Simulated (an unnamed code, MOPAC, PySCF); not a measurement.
Isomers of CH5BOS: 1 is CB(O)S, 2 is SBOC; one conformer of each (the lowest of an xTB search), B3LYP-D3(BJ)/def2-TZVP minima.
Isomer 1 (charge 0, multiplicity 1):
```xyz
9

C     -1.0383    -0.3402    -0.0973
B      0.3153     0.3737     0.2391
O      0.3117     1.7092     0.5061
S      1.9198    -0.5175     0.2922
H     -1.2553    -1.1297     0.6275
H     -0.9978    -0.8229    -1.0773
H     -1.8718     0.3635    -0.0956
H      1.1696     2.0972     0.7084
H      1.4467    -1.7334    -0.0199
```
Isomer 2 (charge 0, multiplicity 1, Z-matrix in Å and degrees):
```
O
B 1 1.3465
C 1 1.4259 2 122.95
H 3 1.0876 1 107.48 2 179.86
H 3 1.0921 4 109.41 1 -120.20
H 3 1.0921 4 109.41 5 -119.58
H 2 1.1887 1 118.13 3 179.99
S 2 1.8244 7 120.39 1 -180.00
H 8 1.3411 2 95.64 7 0.01
```

No zero-point or thermal terms.

Rows in 6-31G* carry no dispersion term and start afresh at each structure (6-31G* with six Cartesian d functions). MP2/6-31G* freezes PySCF's default core. The state reached by PM7 isn't checked; PM7 holds dispersion and hydrogen-bond terms.

The values were computed with the unnamed code (Gaussian orbitals); MOPAC for PM7 (differences of heats of formation); PySCF for 6-31G* rows. Each number belongs to the level named beside it.

Question: One of these levels gives 100.7 kJ/mol for the electronic energy of isomer 2 less that of isomer 1. Which?
(A) BP86/6-31G*
(B) B97M-V/def2-TZVPP
(C) MP2/6-31G*
(D) PM7

Answer: B, B97M-V/def2-TZVPP. The others give 82.0 (PM7), 65.8 (BP86/6-31G*), 75.6 (MP2/6-31G*)

The unnamed code is a program for electronic structure.
